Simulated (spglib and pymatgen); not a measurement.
CsK2PdF5: tetragonal, a = 7.3013 Å, b = 7.3013 Å, c = 6.2050 Å, α = 90.00°, β = 90.00°, γ = 90.00°.

Problem. Compute d for (101) and (2 -1 2) and their interplanar angle.

Solution. d(101) = 4.728 Å, d(2 -1 2) = 2.249 Å, angle between normals 17.9°; both lie in the zone [1 0 -1].

Problem. Compute d for (0 -1 3) and (-2 3 -1) and their interplanar angle.

Solution. d(0 -1 3) = 1.990 Å, d(-2 3 -1) = 1.925 Å, angle between normals 120.9°; both lie in the zone [-4 -3 -1].

Problem. Give the spacings of the planes (232) and (1 -1 2) and the angle between them.

Solution. d(232) = 1.696 Å, d(1 -1 2) = 2.659 Å, angle between normals 67.4°; both lie in the zone [8 -2 -5].

Structure: Materials Project mp-8959, relaxed with DFT. (spglib and pymatgen; tolerance 0.01 Å.)
